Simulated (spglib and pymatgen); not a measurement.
Space group I4/mmm (No. 139); a = 4.0934 Å, b = 4.0934 Å, c = 9.9414 Å, α = 90.00°, β = 90.00°, γ = 90.00°

| atom | site | symmetry | x | y | z |
|---|---|---|---|---|---|
| Tm | 2a | 4/mmm | 0.0000 | 0.0000 | 0.0000 |
| Si | 4e | 4mm | 0.0000 | 0.0000 | 0.3849 |
| Pd | 4d | -4m2 | 0.0000 | 0.5000 | 0.2500 |

List the strongest reflections for neutron radiation (λ = 1.5401 Å).

Simulated powder pattern, neutron, λ = 1.5401 Å (kinematic, ideal powder, no thermal factors, coherent scattering alone; the 30 strongest lines at most, above 1 %, up to 2θ = 90°):

```json
[
 {"2θ (°)": "17.82", "I/Imax (%)": "3.3", "hkl": "(002)"},
 {"2θ (°)": "30.86", "I/Imax (%)": "2.1", "hkl": "(110)"},
 {"2θ (°)": "34.79", "I/Imax (%)": "37", "hkl": "(103)"},
 {"2θ (°)": "35.86", "I/Imax (%)": "100", "hkl": "(112)"},
 {"2θ (°)": "36.10", "I/Imax (%)": "7.3", "hkl": "(004)"},
 {"2θ (°)": "44.20", "I/Imax (%)": "64", "hkl": "(200)"},
 {"2θ (°)": "48.02", "I/Imax (%)": "2.1", "hkl": "(202)"},
 {"2θ (°)": "48.21", "I/Imax (%)": "24", "hkl": "(114)"},
 {"2θ (°)": "51.01", "I/Imax (%)": "28", "hkl": "(105)"},
 {"2θ (°)": "55.39", "I/Imax (%)": "1.8", "hkl": "(006)"},
 {"2θ (°)": "57.44", "I/Imax (%)": "31", "hkl": "(213)"},
 {"2θ (°)": "58.34", "I/Imax (%)": "13", "hkl": "(204)"},
 {"2θ (°)": "64.29", "I/Imax (%)": "35", "hkl": "(220)"},
 {"2θ (°)": "64.76", "I/Imax (%)": "24", "hkl": "(116)"},
 {"2θ (°)": "67.31", "I/Imax (%)": "1.2", "hkl": "(222)"},
 {"2θ (°)": "69.75", "I/Imax (%)": "35", "hkl": "(215)"},
 {"2θ (°)": "70.05", "I/Imax (%)": "1.5", "hkl": "(107)"},
 {"2θ (°)": "73.01", "I/Imax (%)": "1.0", "hkl": "(310)"},
 {"2θ (°)": "73.45", "I/Imax (%)": "4.8", "hkl": "(206)"},
 {"2θ (°)": "75.23", "I/Imax (%)": "11", "hkl": "(303)"},
 {"2θ (°)": "75.86", "I/Imax (%)": "61", "hkl": "(312)"},
 {"2θ (°)": "76.01", "I/Imax (%)": "9.0", "hkl": "(224)"},
 {"2θ (°)": "76.58", "I/Imax (%)": "13", "hkl": "(008)"},
 {"2θ (°)": "84.25", "I/Imax (%)": "22", "hkl": "(314)"},
 {"2θ (°)": "86.39", "I/Imax (%)": "14", "hkl": "(305)"},
 {"2θ (°)": "86.67", "I/Imax (%)": "2.4", "hkl": "(217)"},
 {"2θ (°)": "89.90", "I/Imax (%)": "3.9", "hkl": "(226)"}
]
```

Structure: Materials Project mp-571485, relaxed with DFT. By spglib and pymatgen, symprec 0.01 Å.
